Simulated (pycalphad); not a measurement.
All values are pycalphad results on the COST 507 light-alloy database (1999) (1 atm), not direct measurements. The data set is of 1999 and partly superseded. Amounts are mole fractions of atoms. Diffusion is slow at the low end, where real alloys seldom reach equilibrium.

### Question
Give the equilibrium state of Al-2.82Ti (at.%) at 1025 K.

### Answer
```
T = 1025.00 K, P = 101325 Pa, N = 1 mol of atoms
G = -47512 J/mol, H = 26637 J/mol, S = 72.34 J/(mol K)  (SER reference)
chemical potentials (J/mol): Al -44541, Ti -149893
phase             fraction      x(Al)      x(Ti)
LIQUID              0.8941     0.9981     0.0019
AL3M_D022           0.1059     0.7500     0.2500
```

### Question
Give the equilibrium state of Al-2.82Ti (at.%) at 500 K.

### Answer
```
T = 500.00 K, P = 101325 Pa, N = 1 mol of atoms
G = -19170 J/mol, H = 1126 J/mol, S = 40.59 J/(mol K)  (SER reference)
chemical potentials (J/mol): Al -15579, Ti -142921
phase             fraction      x(Al)      x(Ti)
FCC_A1              0.8876     0.9999   0.000119
AL3M_D022           0.1124     0.7500     0.2500
```

Database names, with the compositions (at.%) that they take in these runs: AL3M_D022: Al 75 Ti 25. FCC_A1 is fcc.
